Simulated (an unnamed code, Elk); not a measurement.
# How far do independent atoms describe Al3In?

The structure of Al3In used here is made up (a known structure type with other elements) and was relaxed beforehand with PBE. The aim is the Fourier transform of its all-electron density, F(hkl), set beside the sum over free spherical atoms that refinements use.

Main program and level: Elk 11.2.3 (patched build); DFT, PBE, all-electron APW+lo, Dirac cores, scalar-relativistic bands, static density, no spin.

The structure was built from a prototype and need not be the compound's stable phase.

### 1. Set-up

The structure is orthorhombic, space group Pmm2 (No. 25). Conventional cell: a = 3.029 Å, b = 4.970 Å, c = 5.177 Å, α = 90.00°, β = 90.00°, γ = 90.00°. In has 10 Al at 2.99 to 3.07 Å and 2 In at 3.03 Å nearest. Nearest to Al lie 10 Al at 2.86 to 3.14 Å and 2 In at 3.06 Å. Al has 8 Al at 2.86 to 3.14 Å and 4 In at 3.07 Å nearest. Nearest to Al lie 8 Al at 2.97 to 3.03 Å and 4 In at 2.99 to 3.01 Å. Farther neighbours are not listed.

Structure file:

```cif
data_structure
_symmetry_space_group_name_H-M 'P 1'
_symmetry_Int_Tables_number 1
_cell_length_a 3.0286
_cell_length_b 4.9698
_cell_length_c 5.1774
_cell_angle_alpha 90.000
_cell_angle_beta 90.000
_cell_angle_gamma 90.000
_cell_volume 77.93
loop_
_atom_site_label
_atom_site_type_symbol
_atom_site_fract_x
_atom_site_fract_y
_atom_site_fract_z
_atom_site_occupancy
In1 In 0.00000 0.50000 0.16258 1
Al2 Al 0.00000 0.00000 0.81888 1
Al3 Al 0.50000 0.00000 0.34956 1
Al4 Al 0.50000 0.50000 0.66408 1
```

### 2. Ground state and structure factors

An all-electron density is needed, since X-rays see the cores too. Task 0 finds the density and task 195 Fourier-transforms it; tshift is off so that phases refer to the origin typed.

File elk.in:

```
tasks
  0
  195

xctype
  20

spinpol
  .false.

rgkmax
  7.0

gmaxvr
  14.0

lmaxo
  7

lmaxapw
  8

swidth
  0.002

tshift
  .false.

ramdisk
  .false.

hmaxvr
  5.5

maxscl
  120

epspot
  1e-06

sppath
  './'

avec
  5.72319924451 0.00000000000 0.00000000000
  0.00000000000 9.39147403736 0.00000000000
  0.00000000000 0.00000000000 9.78395828284

atoms
  2
  'In.in'
  1
  0.0000000000 0.5000000000 0.1625796907   0.000000 0.000000 0.000000
  'Al.in'
  3
  0.0000000000 0.0000000000 0.8188848663   0.000000 0.000000 0.000000
  0.5000000000 0.0000000000 0.3495584869   0.000000 0.000000 0.000000
  0.5000000000 0.5000000000 0.6640769562   0.000000 0.000000 0.000000

ngridk
  7 5 5
```

Started as:

```
OMP_NUM_THREADS=4 elk
```

Numbers of over 12 decimals in the logs are rounded to 6 here.

The program printed:

```text
┌─────────────────────────┐
│ Elk code version 11.2.3 │
└─────────────────────────┘

All units are atomic (Hartree, Bohr, etc.)

┌─────────────────────────────────────────────────┐
│ Ground-state run starting from atomic densities │
└─────────────────────────────────────────────────┘

Lattice vectors :
   5.723199245       0.000000000       0.000000000
   0.000000000       9.391474037       0.000000000
   0.000000000       0.000000000       9.783958283

Reciprocal lattice vectors :
   1.097844936       0.000000000       0.000000000
   0.000000000      0.6690307914       0.000000000
   0.000000000       0.000000000      0.6421925693

Unit cell volume      :    525.8806850
Brillouin zone volume :   0.4716853471

Muffin-tin inner radius fraction :   0.1000000000E-01

Nuclei treated as point charges

Species : 1 (In)
 parameters loaded from : In.in
 name : indium
 nuclear charge    :   -49.00000000
 electronic charge :    49.00000000
 atomic mass :    209300.4102
 muffin-tin radius :    2.600000000
 number of radial points in muffin-tin :   1193
 inner part over the whole radius :   0.9943151076E-02
 number on inner part of muffin-tin    :    850
 approximate nuclear radius :   0.8768807633E-04
 number of mesh points to nuclear radius :    427
 atomic positions (lattice), magnetic fields (Cartesian) :
  1 :   0.00000000  0.50000000  0.16257969    0.00000000  0.00000000  0.00000000

Species : 2 (Al)
 parameters loaded from : Al.in
 name : aluminium
 nuclear charge    :   -13.00000000
 electronic charge :    13.00000000
 atomic mass :    49184.33496
 muffin-tin radius :    2.200000000
 number of radial points in muffin-tin :    793
 inner part over the whole radius :   0.9821194981E-02
 number on inner part of muffin-tin    :    552
 approximate nuclear radius :   0.5839653600E-04
 number of mesh points to nuclear radius :    244
 atomic positions (lattice), magnetic fields (Cartesian) :
  1 :   0.00000000  0.00000000  0.81888487    0.00000000  0.00000000  0.00000000
  2 :   0.50000000  0.00000000  0.34955849    0.00000000  0.00000000  0.00000000
  3 :   0.50000000  0.50000000  0.66407696    0.00000000  0.00000000  0.00000000

Total number of atoms per unit cell :    4
Total muffin-tin volume :    207.4288909
 ratio of muffin-tin to unit cell volume :   0.3944409765

Spin treatment :
 spin-unpolarised

Number of Bravais lattice symmetries :    8
Number of crystal symmetries         :    4
Crystal has no inversion symmetry
Complex Hermitian eigensolver will be used

k-point grid :      7     5     5
k-point offset :    0.000000000       0.000000000       0.000000000
k-point set is reduced with full crystal symmetry group
Total number of k-points :       60

Muffin-tin radius times maximum |G+k| :    7.000000000
 using average radius
Maximum |G+k| for APW functions       :    3.043478261
Maximum (1/2)|G+k|²                   :    4.631379962
Maximum |G| for potential and density :    14.00000000
Constant for pseudocharge density :    9
 order of it for each species :   16  16
 order of it for pair densities of each species (exact exchange by exxq0 0: 17) :   13   8
Radial integration step length :    1

G-vector grid sizes :     27    42    45
Number of G-vectors :    24403

Maximum angular momentum used for
 APW functions            :    8
 outer part of muffin-tin :    7
 inner part of muffin-tin :    2

Total nuclear charge    :   -88.00000000
Total core charge       :    42.00000000
Total valence charge    :    46.00000000
Total excess charge     :    0.000000000
Total electronic charge :    88.00000000

Effective Wigner radius, rₛ :    1.125741421

Number of empty states         :     16
Total number of valence states :     40
Total number of core states    :     42

Third-order local-orbitals added for an l without core states : T
Total number of local-orbitals :     47

Exchange-correlation functional :     20     0     0
 Perdew-Burke-Ernzerhof, Phys. Rev. Lett. 77, 3865 (1996)
 gradient requirement :    1
[...]
correlation                 :     -4.178924
 electron entropic           :    -0.44849166140407E-03
 total energy                :     -6612.9250613376

Density of states at Fermi energy :    33.29751972
 (states/Hartree/unit cell)

Estimated indirect band gap :   0.3881451453E-02
 from k-point 59 to k-point 20
Estimated direct band gap   :   0.1310222850E-01
 at k-point 59

Charges :
 core                        :    42.00000000
 valence                     :    46.00000000
 interstitial                :    7.273029822
 muffin-tins (core leakage)
  species : 1 (In)
   atom 1                    :    47.29359540     (  0.1355457179E-03)
  species : 2 (Al)
   atom 1                    :    11.14321815     (  0.4776096388E-03)
[...]
total in muffin-tins        :    80.72697018
 total calculated charge     :    87.99842853
 total charge                :    88.00000000
 error                       :   0.1571466044E-02

RMS change in Kohn-Sham potential (target) :   0.5470801978     (  0.1000000000E-05)
Absolute change in total energy (target)   :   0.6638300333     (  0.1000000000E-03)

[... loops 3 to 13 left out ...]

┌──────────────────┐
│ Loop number : 14 │
└──────────────────┘

Energies :
 Fermi                       :     0.246518
 sum of occupied eigenvalues :     -3930.9415912348
 electron kinetic            :      6910.6227614627
 core electron kinetic       :      6513.2047334845
 Coulomb                     :     -13306.429572763
 Coulomb potential           :     -10560.640312302
 nuclear-nuclear             :     -666.31345515926
 electron-nuclear            :     -14732.801168940
 Hartree                     :      2092.6850513361
 Madelung                    :     -8026.1094166117
 xc potential                :     -280.92404039521
 exchange                    :     -211.71269946536
 correlation                 :     -4.179914
 electron entropic           :    -0.52408297665704E-03
 total energy                :     -6611.6999486493

Density of states at Fermi energy :    40.27746815
 (states/Hartree/unit cell)

Estimated indirect band gap :   0.1024947063E-02
 from k-point 39 to k-point 56
Estimated direct band gap   :   0.1184889090E-01
 at k-point 59

Charges :
 core                        :    42.00000000
 valence                     :    46.00000000
 interstitial                :    7.153654393
 muffin-tins (core leakage)
  species : 1 (In)
[...]
species : 2 (Al)
[...]
total in muffin-tins        :    80.84634561
 total calculated charge     :    87.99848237
 total charge                :    88.00000000
 error                       :   0.1517633478E-02

RMS change in Kohn-Sham potential (target) :   0.1418369247E-06 (  0.1000000000E-05)
Absolute change in total energy (target)   :   0.4517791422E-04 (  0.1000000000E-03)

Convergence targets achieved

┌──────────────────┐
│ Loop number : 15 │
└──────────────────┘

Energies :
 Fermi                       :     0.246519
 sum of occupied eigenvalues :     -3930.9415824256
 electron kinetic            :      6910.6227688910
 core electron kinetic       :      6513.2047391908
 Coulomb                     :     -13306.429570804
 Coulomb potential           :     -10560.640315175
 nuclear-nuclear             :     -666.31345515926
 electron-nuclear            :     -14732.801162282
 Hartree                     :      2092.6850466371
 Madelung                    :     -8026.1094132162
 xc potential                :     -280.92403614112
 exchange                    :     -211.71269936988
 correlation                 :     -4.179914
 electron entropic           :    -0.52408289718272E-03
 total energy                :     -6611.6999391590

Density of states at Fermi energy :    40.27746187
 (states/Hartree/unit cell)

Estimated indirect band gap :   0.1024943347E-02
 from k-point 39 to k-point 56
Estimated direct band gap   :   0.1184888359E-01
 at k-point 23

Charges :
 core                        :    42.00000000
 valence                     :    46.00000000
 interstitial                :    7.153654293
 muffin-tins (core leakage)
  species : 1 (In)
[...]
species : 2 (Al)
   atom 1                    :    11.12364370     (  0.4610753314E-03)
   atom 2                    :    11.13345015     (  0.4620626356E-03)
   atom 3                    :    11.14204305     (  0.4628815741E-03)
 total in muffin-tins        :    80.84634571
 total calculated charge     :    87.99848237
 total charge                :    88.00000000
 error                       :   0.1517633447E-02

┌──────────────────────────────┐
│ Self-consistent loop stopped │
└──────────────────────────────┘

Warning : core states of species 1 leak from the muffin-tin :   0.1296201537E-03

Warning : core states of species 2 leak from the muffin-tin :   0.4628815741E-03

Wrote STATE.OUT
```

Elapsed: 56 s, on 4 threads of Arm Neoverse N1, shared host; peak memory 0.16 GiB; 3 min of CPU time.

SFACRHO.OUT:

```text

h k l indices transformed by vhmat matrix:
   1.000000000       0.000000000       0.000000000    
   0.000000000       1.000000000       0.000000000    
   0.000000000       0.000000000       1.000000000    

      h      k      l  multipl.   |H|            Re(F)            Im(F)           |F|

      0      0      0      1   0.0000000       87.999999      0.20703018E-16   87.999999    
      0      0      1      1  0.64219257       16.100553       28.118230       32.401584    
      0      0     -1      1  0.64219257       16.100553      -28.118230       32.401584    
      0      1      0      2  0.66903079      -34.228253     -0.17208069E-13   34.228253    
      0      1      1      2  0.92736913      -18.992906      -29.020836       34.683417    
      0     -1     -1      2  0.92736913      -18.992906       29.020836       34.683417    
      1      0      0      2   1.0978449       31.908275      0.21677854E-14   31.908275    
     -1      0     -1      2   1.2718785       34.978434      -26.234143       43.723233    
     -1      0      1      2   1.2718785       34.978434       26.234143       43.723233    
      0      0      2      1   1.2843851      -31.376105       27.969417       42.032705    
      0      0     -2      1   1.2843851      -31.376105      -27.969417       42.032705    
     -1      1      0      4   1.2856382      -30.745295     -0.10056835E-13   30.745295    
      0     -2      0      2   1.3380616       66.700938     -0.31003322E-13   66.700938    
     -1      1     -1      4   1.4371072      -15.822713       55.678498       57.883101    
      1      1      1      4   1.4371072      -15.822713      -55.678498       57.883101    
      0     -1     -2      2   1.4481876       13.197960       57.116619       58.621620    
      0     -1      2      2   1.4481876       13.197960      -57.116619       58.621620    
      0      2     -1      2   1.4841900       13.989588      -24.241739       27.988756
```

Elk indexes on the primitive cell of elk.in and gives |H| = 4π sin θ/λ in inverse bohr. Below, one row stands for each form hkl of the conventional cell (m members, Friedel mates merged), F is for one primitive cell and the density is static (no thermal factor). Free-atom factors are Waasmaier and Kirfel's, and R is Σm||F|−|F'||/Σm|F|.

| hkl | m | sin θ/λ (Å⁻¹) | abs F, DFT | neutral atoms | diff. | abs of complex diff. |
| --- | --- | --- | --- | --- | --- | --- |
| 001 | 2 | 0.097 | 32.402 | 32.502 | -0.101 | 0.105 |
| 010 | 2 | 0.101 | 34.228 | 34.285 | -0.056 | 0.056 |
| 011 | 4 | 0.140 | 34.683 | 34.706 | -0.023 | 0.028 |
| 100 | 2 | 0.165 | 31.908 | 31.944 | -0.036 | 0.036 |
| 101 | 4 | 0.191 | 43.723 | 43.818 | -0.095 | 0.111 |
| 002 | 2 | 0.193 | 42.033 | 42.135 | -0.103 | 0.130 |
| 110 | 4 | 0.193 | 30.745 | 30.768 | -0.022 | 0.022 |
| 020 | 2 | 0.201 | 66.701 | 66.992 | -0.291 | 0.291 |
| 111 | 8 | 0.216 | 57.883 | 58.180 | -0.297 | 0.307 |
| 012 | 4 | 0.218 | 58.622 | 58.938 | -0.316 | 0.325 |
| 021 | 4 | 0.223 | 27.989 | 27.991 | -0.002 | 0.006 |
| 102 | 4 | 0.254 | 30.805 | 30.859 | -0.054 | 0.054 |
| 120 | 4 | 0.260 | 27.857 | 27.862 | -0.006 | 0.006 |
| 112 | 8 | 0.273 | 24.764 | 24.767 | -0.003 | 0.012 |

### 3. The highest occupied states alone

An energy window below the Fermi level keeps the highest occupied states, to see at which angles they scatter; shallow core shells can lie inside it and anion s states outside. No new self-consistency is needed.

elk.in, as its differences from that of step 2:

```diff
@@ -1,3 +1,2 @@
 tasks
-  0
   195
@@ -40,2 +39,5 @@
 
+wsfac
+  -0.120970 0.546520
+
 sppath
```

Started as:

```
OMP_NUM_THREADS=4 elk
```

The program printed:

```text
┌─────────────────────────────────┐
│ Elk code version 11.2.3 started │
└─────────────────────────────────┘

Info(readinput): the functional depends on the density's gradient
 muffin-tin radial points multiplied by    2.00000
 (not where nrmtscf is given)

┌────────────────────┐
│ Current task : 195 │
└────────────────────┘

Info(sfacrho): density structure factors written to SFACRHO.OUT

 Energy window :  -0.1209700000      0.5465200000

┌──────────────────┐
│ Elk code stopped │
└──────────────────┘
```

Run time: 11 s. Hardware: 4 threads; peak memory 0.16 GiB.

States within 10 eV below the Fermi level hold 11.87 electrons; any levels below the window count with the cores, and a count that is not whole means the window cuts a band. Their amplitudes can exceed the total, where window and core parts have opposite phase:

| hkl | sin θ/λ (Å⁻¹) | abs F, window | abs F, all |
| --- | --- | --- | --- |
| 001 | 0.097 | 0.435 | 32.402 |
| 010 | 0.101 | 0.110 | 34.228 |
| 011 | 0.140 | 0.128 | 34.683 |
| 100 | 0.165 | 0.031 | 31.908 |
| 101 | 0.191 | 0.375 | 43.723 |
| 002 | 0.193 | 0.294 | 42.033 |
| 110 | 0.193 | 0.004 | 30.745 |
| 020 | 0.201 | 0.396 | 66.701 |
| 111 | 0.216 | 0.036 | 57.883 |
| 012 | 0.218 | 0.017 | 58.622 |

(Continued in part 2 of 2.)

[Logs are printed without paths, hosts, clocks, repeated set-up lines and the standing remarks that a program may print on its own settings, such as how far it seeks lower states.]

[Hosts, paths, dates, database ids (printed as entryN), source tags and the programs' standing remarks are cut or masked in the printed files.]
